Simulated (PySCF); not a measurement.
Gas-phase reaction: SeF₄ + GeH₂F₂ → GeSe + 3 F₂ + H₂

Method: PySCF energies plus ideal-gas RRHO corrections (1 bar). † marks an energy on the PBE0/def2-TZVP geometry and frequencies. CCSD(T) freezes the core. All species are closed-shell singlets. Ge, Se: all electrons, no relativistic terms. GeH₂F₂: computed as isolated molecules; such fragments, hydroxides, amides, oligomers or adducts are transient or little studied in the gas. CCSD(T) isn't extrapolated to the basis-set limit.

| level | ΔH°(298 K), kJ |
|---|---|
| CCSD(T)/def2-TZVPP† | ___ |
| HF/def2-TZVP† | 1546 |
| M06-2X/def2-TZVP† | 1549 |
| PBE/def2-TZVP† | ___ |
| r2SCAN/def2-TZVP† | 1511 |
| ωB97M-V/def2-TZVP† | ___ |

Task: Complete the blanks.

Result: 
- CCSD(T)/def2-TZVPP†, ΔH°(298 K), kJ: 1460
- PBE/def2-TZVP†, ΔH°(298 K), kJ: 1428
- ωB97M-V/def2-TZVP†, ΔH°(298 K), kJ: 1497
